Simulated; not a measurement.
Checking a run of the unnamed code on SrZn2As2 (P-3m1, 5 atoms in the cell). The aim is a self-consistent single point with DFT, r2SCAN, plane waves, default PAW files made with PBE.

Cell that was meant: a = 4.1977 Å, b = 4.1977 Å, c = 7.2622 Å, α = 90.00°, β = 90.00°, γ = 120.00°.

Part of the input:

Input for the unnamed code:
```yaml
    - { symbol: Zn, position: [0.666667, 0.333333, 0.370000] }
    - { symbol: As, position: [0.333333, 0.666667, 0.260000] }
    - { symbol: As, position: [0.666667, 0.333333, 0.740000] }
basis:
  ecutwfc: 18.4 Ry
kpoints:
  mp_grid: { grid: [8, 8, 4] }
hamiltonian:
```

Log, with long lists cut:

```
   [... lines left out ...]
PAW frozen core: As, regenerated for the run's functional
Initial density: superposition of atomic densities (neutral atoms: chi_scale 0, normalization atom), corrected by the library's trained network
Initial wavefunctions: pseudopotential atomic-orbital guess
Eigensolver: davidson
Functional: x = r2scan, c = r2scan; τ floored in thin density (d = 2e-4 eV/Å³)
SCF iter   1: F=—  HF=-19936.120651 eV  |F-HF|=—  |Δ(HF+E_count)|=         —  Δρ=5.66e-3  dr2=5.16e-2  dr2_τ=2.87e-2  ethr=1.77e-3  ⟨swp⟩=6.7  Hψ=6213  notcnv=0
all-band conjugate gradients solve this SCF's bands
preconditioner: auto → Resta (q_TF=auto, 2.490 Å⁻¹)
   [... lines left out ...]
Mixer restart at iter 8: flushing history
SCF iter   9: F=—  HF=-19935.990384 eV  |F-HF|=—  |Δ(HF+E_count)|=         —  Δρ=7.44e-6  dr2=8.07e-8  dr2_τ=1.23e-9  ethr=7.06e-11  ⟨swp⟩=2.0  Hψ=1746  notcnv=0
SCF iter  10: F=-19935.990384 eV  HF=-19935.990384 eV  |F-HF|=1.86e-8  |Δ(HF+E_count)|=   1.64e-9  S|Δr|=   3.41e-9  Δρ=4.31e-6  dr2=1.51e-8  dr2_τ=4.52e-10  ethr=7.06e-11  ⟨swp⟩=4.3  Hψ=4396  notcnv=0
SCF 1 converged in 10 iterations: F = -19935.990384 eV  dr2 = 1.51e-8
Stability not checked (fill_not_monotonic)
Free energy (F): -19935.990384 eV
F+E_penalty+E_count: -19935.990385 eV  (lagrangian_ev)
Internal energy: -19935.990384 eV  (E = F + TS)
E sigma→0 (E₀):  -19935.990384 eV
Entropy (-TS):   0.000000 eV (0.000 meV/atom)
Fermi energy:    9.677450 eV
Smearing:        width narrowed from 0.2721 eV (input) to 0.1440 eV after iteration 8, whose occupations did not sum to the number of electrons (Fermi level in …
--- Forces (eV/Å), atoms counted from 1 ---
   [... lines left out ...]
  atom   5  As    -0.00000000     0.00000000    -0.80904669
--- Stress (GPa, compression-positive) ---
        0.075826      -0.000000      -0.000000
       -0.000000       0.075826      -0.000000
       -0.000000      -0.000000      -1.079389
  P = ⅓ Tr σ = -0.3092 GPa (-3.092 kbar)
  The stress holds the Pulay correction. Without it, at fixed plane waves, as pw.x and ABINIT print it: P = -36.2873 GPa
```

Question: Is this run sound? If not, what is wrong?

Answer: The run is not sound. The fault is a basis or grid far too coarse for these potentials. Far below the cutoff that the potentials were made for, the basis cannot represent the orbitals near the nuclei, and energies, forces and above all the stress go wrong. To fix it, restore the cutoff that the potentials need and check convergence. The run converged in 10 iterations without an error; against the sound input the free energy rises by 727 meV/atom, the pressure goes from 0.09 to -0.31 GPa, the largest force goes from 0.796 to 0.809 eV/Å and the gap on the mesh goes from 0.928 to 0.991 eV. At a fixed set of plane waves, without the program's Pulay estimate, the pressure is -36.29 GPa against 0.06 GPa.

The sound input it was made from differs as follows (other fixes are possible):
```diff
-basis:
-  ecutwfc: 18.4 Ry
```

With that input, the run converged in 10 iterations: free energy E − TS (on the zero of these files) -19939.6244 eV; top of the valence band (on the code's own zero) 9.15 eV; gap on the k-point mesh 0.93 eV; pressure 0.09 GPa; largest force (vector length) 0.796 eV/Å (DFT, r2SCAN, plane waves, default PAW files made with PBE).

On the sound input: the starting cell was generated: these elements placed on a structure prototype, without a prior relaxation; it need not be a known phase or ordering of this composition. The unnamed code's pressure includes its estimate of the finite-basis (Pulay) stress.
